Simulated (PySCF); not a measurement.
Stepwise substitution at one centre (Si F-Cl). All species are isolated molecules in the gas phase. Strings in code marks are SMILES.

Quantity: redistribution energy (mixed species minus the weighted end members), in kJ/mol.

Level 1: ωB97X-D3(BJ)/def2-TZVP // PBE0-D3(BJ)/def2-TZVP (PySCF)
Level 2: B3LYP/LANL2DZ // PBE0-D3(BJ)/def2-TZVP (PySCF)
Level 3: PBE/6-31G* // PBE0-D3(BJ)/def2-TZVP (PySCF)
Level 4: HF/STO-3G // PBE0-D3(BJ)/def2-TZVP (PySCF)

```tsv
species	level 1	level 2	level 3	level 4
1 of 4 F replaced by Cl: `F[Si](F)(F)Cl`	1.26	11.52	-4.49	-17.82
3 of 4 F replaced by Cl: `F[Si](Cl)(Cl)Cl`	1.90	12.74	-5.05	-15.31
2 of 4 F replaced by Cl: `F[Si](F)(Cl)Cl`	2.14	16.33	-6.40	-21.98
```
